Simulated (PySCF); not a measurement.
Zn(Br)(GeH3) (BrGeH3Zn), SMILES [Br][Zn][GeH3]. Atoms are numbered in the order given.

```xyz
6

Zn     0.0000     0.0000    -0.0567
Br     0.0000     0.0000    -2.3214
Ge     0.0000     0.0000     2.3217
H     -1.2531     0.7235     2.8855
H      0.0000    -1.4469     2.8855
H      1.2531     0.7235     2.8855
```
Charge 0, spin multiplicity 1.

Geometry: PBE-D3(BJ)/def2-SVP.

Two levels are set side by side: PBE/pcSseg-1 (PySCF) and B3LYP/pcSseg-1 (PySCF). GIAO shifts against GeH4 (⁷³Ge), TMS (¹H) at the same level; non-relativistic, no solvent, atoms listed together averaged. Without spin–orbit terms, shifts of atoms bonded to Cl or Br come out too high at both levels. Differences are taken from unrounded values.

| quantity | B3LYP | PBE | PBE minus B3LYP |
|---|---|---|---|
| δ(⁷³Ge) of Ge3 (ppm) | -67.0 | -65.7 | 1.2 |
| δ(¹H) of H4, H5, H6 (ppm) | 3.83 | 3.93 | 0.10 |

Rough cost on one machine, each run with all the roots and properties that it gave: B3LYP against PBE within a factor of 2.
